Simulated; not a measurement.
**Step by step: energy of one form of LaNbN3 over another**

Consider the energy of one form of LaNbN3 over another. The value is E(A) − E(B), in meV per atom.

A: LaNbN3 (cubic perovskite, Pm-3m), 5 atoms in the cell; this is a structure built by hand that this text hasn't matched to a measured one; metallic (partly filled levels) with PBE; spin state with PBE: run without spin.
```xyz
5
Lattice="4.1016 0.0000 0.0000 0.0000 4.1016 0.0000 0.0000 0.0000 4.1016" Properties=species:S:1:pos:R:3 pbc="T T T"
La     0.0000     0.0000     0.0000
Nb     2.0508     2.0508     2.0508
N      2.0508     2.0508     0.0000
N      2.0508     0.0000     2.0508
N      0.0000     2.0508     2.0508
```

B: LaNbN3 (R3c), 10 atoms in the cell; this is a structure built by hand that this text hasn't matched to a measured one; metallic (partly filled levels) with PBE; spin state with PBE: run without spin.
```yaml
crystal:
  lattice:
    - [2.90076, 1.67475, 4.68841]
    - [-2.90076, 1.67475, 4.68841]
    - [0.00000, -3.34951, 4.68841]
  atoms:
    - { symbol: La, position: [0.53731, 0.53731, 0.53731] }
    - { symbol: La, position: [0.03731, 0.03731, 0.03731] }
    - { symbol: Nb, position: [0.78990, 0.78990, 0.78990] }
    - { symbol: Nb, position: [0.28990, 0.28990, 0.28990] }
    - { symbol: N, position: [0.11470, 0.55541, 0.98437] }
    - { symbol: N, position: [0.98437, 0.11470, 0.55541] }
    - { symbol: N, position: [0.55541, 0.98437, 0.11470] }
    - { symbol: N, position: [0.61470, 0.48437, 0.05541] }
    - { symbol: N, position: [0.48437, 0.05541, 0.61470] }
    - { symbol: N, position: [0.05541, 0.61470, 0.48437] }
```

The program with PAW potentials; structures come from PBE relaxations, nuclei static, no net charge. The program runs with its default PAW set. Other levels take these structures. The lattices are those relaxed with PBE, so at other levels the solids can be strained, which adds to the spread. A dispersion term (D3(BJ), or D4 for r2SCAN) was computed beside these levels and is taken off wherever the name lacks it. The PAW files were made for PBE and serve at the other functionals too. Space groups of crystals are read within 0.01 Å. The runs are scalar-relativistic, without spin-orbit coupling. The d electrons get no Hubbard U. No phonons were computed, so the higher form may be unstable once its symmetry is let go.

Total energies of the cells in eV, at zero smearing width. They compare only within one column; the weights balance every element.

| cell | atoms | weight | r2SCAN | r2SCAN+D4 |
|---|---|---|---|---|
| A: LaNbN3 (cubic perovskite) | 5 | +2 | -11988.38794 | -11988.94180 |
| B: LaNbN3 (R3c) | 10 | −1 | -23977.11821 | -23978.25205 |

r2SCAN: 2 × (-11988.38794) − (-23977.11821) = 0.342 eV; dividing by 10 atoms gives 34 meV/atom.

r2SCAN+D4: 2 × (-11988.94180) − (-23978.25205) = 0.368 eV; dividing by 10 atoms gives 37 meV/atom.

What follows from the r2SCAN value: Against the thermal energy at 300 K, k_BT = 25.9 meV, the difference of 34.2 meV per atom is 1.3 k_BT. To turn the order at 1000 K, where k_BT = 86.2 meV, the higher one would need 0.40 k_B per atom more entropy.
